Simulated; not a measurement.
# Gate voltage at the highest density: 2H-MoSSe under 2H-WSSe, AC

A layer charged from one gate needs a voltage that grows with the carrier density; the slope is e over the total capacitance.

How it was computed: unnamed code, plane waves with PAW datasets (the program's set soft_2), PBE-D3(BJ); isolated slab, charged sheet 4 Å from the outer atoms behind model barriers, atoms held, Fermi-Dirac smearing of 0.02585 eV. The voltage is that of the gate against the layer's Fermi level, from the uncharged case, which has a gap of 0.68 eV.

| run | added electrons (10¹³ per cm²) | gate voltage (V) |
| --- | --- | --- |
| run 1 | −1.00 | −0.89 |
| run 2 | −2.00 | −1.47 |
| run 3 | −4.00 | −2.63 |
| run 4 | −7.00 | −4.34 |
| run 5 | −11.00 | ? |

Q: Estimate the withheld value from the rows shown.

A least-squares line through the 4 rows shown has slope 0.5750 and intercept −0.3200; no row lies more than 0.01 V off it. The capacitance is 1.602/0.5750 = 2.79 µF/cm², against 2.21 µF/cm² for plates 4 Å apart in vacuum; it is the larger, as where the added charge has its centre outside the outer atoms (not examined here). The intercept is mostly the shift of the Fermi level from inside the gap to the band edge. At −11.00 it gives 0.5750 × (−11.00) + (−0.3200) = −6.64 V, beyond the rows fitted. Rounding and scatter of the rows alone allow about ±0.025 V there.

The run itself gives −6.64 V: a miss of 0.00 V, or 0.0 % of the value. The line holds within the rounding of the rows.

Caveats: The gates are model sheets, not atoms, and low densities sample few k-points. Spin-orbit coupling is left out, which changes the bands of elements this heavy.

Measured cost of this study's runs, whether or not they are used above (PBE-D3(BJ), MoWSe2S2, 6 atoms, cutoff 420 eV), all on 4 threads of Arm Neoverse V1, shared host:

| run | charge | k-mesh | wall time |
| --- | --- | --- | --- |
| cell relaxation | 0 | 12×12×1 | 91 s |
| SCF, bands and DOS | 0 | 54×54×1 | 4.7 min |
| SCF and bands | +0.008971 | 54×54×1 | 5.4 min |
| SCF and bands | +0.017943 | 54×54×1 | 5.7 min |
| SCF and bands | +0.035886 | 54×54×1 | 5.5 min |
| SCF and bands | +0.0628 | 54×54×1 | 5.6 min |
| SCF and bands | +0.098685 | 54×54×1 | 5.6 min |
| SCF, bands and DOS | -0.017943 | 54×54×1 | 5.4 min |
| SCF, bands and DOS | -0.053828 | 54×54×1 | 5 min |
